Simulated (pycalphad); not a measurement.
All values are pycalphad results on the COST 507 light-alloy database (1999) (1 atm), not direct measurements. The database dates from 1999; later assessments differ in places, in temperatures and in the compounds included. Amounts are mole fractions of atoms.

Q: Compare equilibrium and Scheil-Gulliver solidification of Al-51.65Zn (wt.%).

A: Both start at the liquidus, 835 K. In full equilibrium the last liquid goes at 738 K (range 97 K), and at 725 K the alloy holds fcc. With no diffusion in the solid (Scheil-Gulliver, steps of 2 K) the liquid lasts to an invariant point at 654 K (range 181 K), where the last 0.13 of it freezes; the solid then holds fcc 0.91, hcp (Zn) 0.09.

```json
[
 {"last step ahead of the change, T (K)": "835", "liquid left there": "1.00", "liquid composition there (wt.%)": "51.7 Zn", "solids forming below it": "fcc"},
 {"last step ahead of the change, T (K)": "654", "liquid left there": "0.13", "liquid composition there (wt.%)": "94.8 Zn", "solids forming below it": "fcc + hcp (Zn)"}
]
```
Solids once formed stay as they are in this model, so peritectic reactions do not proceed; the changes are located to one step.
